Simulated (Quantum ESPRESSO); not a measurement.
Field gradients of Cs₂NaSbI₆ from PBE PAW (JTH datasets; density from pw.x of a modified build of Quantum ESPRESSO, gradients reconstructed from it by a script). The input of pw.x:

```
&CONTROL
  calculation = 'scf'
  prefix = 'x'
  pseudo_dir = './pseudo'
  outdir = './out'
  tprnfor = .true.
/
&SYSTEM
  ibrav = 0
  nat = 10
  ntyp = 4
  ecutwfc = 60
  ecutrho = 240
  occupations = 'fixed'
  nbnd = 46
/
&ELECTRONS
  conv_thr = 1e-11
/
ATOMIC_SPECIES
Cs 132.905 Cs.GGA_PBE-JTH.UPF
Na 22.990 Na.GGA_PBE-JTH.UPF
Sb 121.760 Sb.GGA_PBE-JTH.UPF
I 126.904 I.GGA_PBE-JTH.UPF
CELL_PARAMETERS angstrom
    0.000000000000     6.202070000000     6.202070000000
    6.202070000000     0.000000000000     6.202070000000
    6.202070000000     6.202070000000     0.000000000000
ATOMIC_POSITIONS crystal
Cs     0.750000000000     0.750000000000     0.750000000000
Cs     0.250000000000     0.250000000000     0.250000000000
Na     0.500000000000     0.500000000000     0.500000000000
Sb     0.000000000000     0.000000000000     0.000000000000
I      0.755620000000     0.244380000000     0.244380000000
I      0.244380000000     0.755620000000     0.755620000000
I      0.244380000000     0.755620000000     0.244380000000
I      0.755620000000     0.244380000000     0.755620000000
I      0.244380000000     0.244380000000     0.755620000000
I      0.755620000000     0.755620000000     0.244380000000
K_POINTS automatic
3 3 3 0 0 0
```
The geometry is a computed Materials Project entry, not a measured one. It is Cs2NaSbI6 in Fm-3m; whether this form has been observed was not checked. Stability against distortions was not tested.

Vzz is the sum of three terms, each taken along its main axis: the smooth valence density, the ions (nucleus and frozen core) with the augmentation charges of all other spheres, and the all-electron minus smooth density in the atom's own sphere. The split hangs on the datasets.  Cores are frozen. I had no test against all-electron runs. Spin–orbit coupling is left out, a limit on I.

| site | smooth valence density | ions and other spheres | own sphere | Vzz (a.u.) |
|---|---|---|---|---|
| I (atoms 5, 6, 7, 8, 9, 10) | -0.058 | 0.102 | (withheld) | (withheld) |

### Question
What belongs in the gaps?

### Answer

- I (atoms 5, 6, 7, 8, 9, 10), own sphere: 4.263
- I (atoms 5, 6, 7, 8, 9, 10), Vzz (a.u.): 4.307
